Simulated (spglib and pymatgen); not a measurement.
## Ba2TbNbO6 in Fm-3m

Space group Fm-3m (No. 225); a = b = c = 8.5817 Å, α = β = γ = 90.00°

```json
[
 {"atom": "Ba", "site": "8c", "symmetry": "-43m", "x": "0.2500", "y": "0.2500", "z": "0.2500"},
 {"atom": "Tb", "site": "4b", "symmetry": "m-3m", "x": "0.5000", "y": "0.5000", "z": "0.5000"},
 {"atom": "Nb", "site": "4a", "symmetry": "m-3m", "x": "0.0000", "y": "0.0000", "z": "0.0000"},
 {"atom": "O", "site": "24e", "symmetry": "4m.m", "x": "0.0000", "y": "0.0000", "z": "0.2362"}
]
```

### Question
What layers does a cut along (110) meet, and what is the surface unit cell?

### Answer
Surface mesh 6.068 Å × 8.582 Å, angle 90.0°, area 52.08 Å². The stacking repeats (up to a lateral shift) every 3.034 Å. Layers (atoms within 0.1 Å grouped), per mesh:

```tsv
layer	height (Å)	atoms	formal charge	gap to next (Å)
1	0.00	Ba2 Nb O2 Tb	+8	1.43
2	1.43	O2	-4	0.17
3	1.60	O2	-4	1.43
```

With formal charges Ba +2, Tb +3, Nb +5, O -2: the layers are charged, but a repeat unit that starts at layer 3 has no dipole, Tasker type II (non-polar for that cut).

Structure: Materials Project mp-1228310, relaxed with DFT. Worked out with spglib and pymatgen to 0.01 Å.
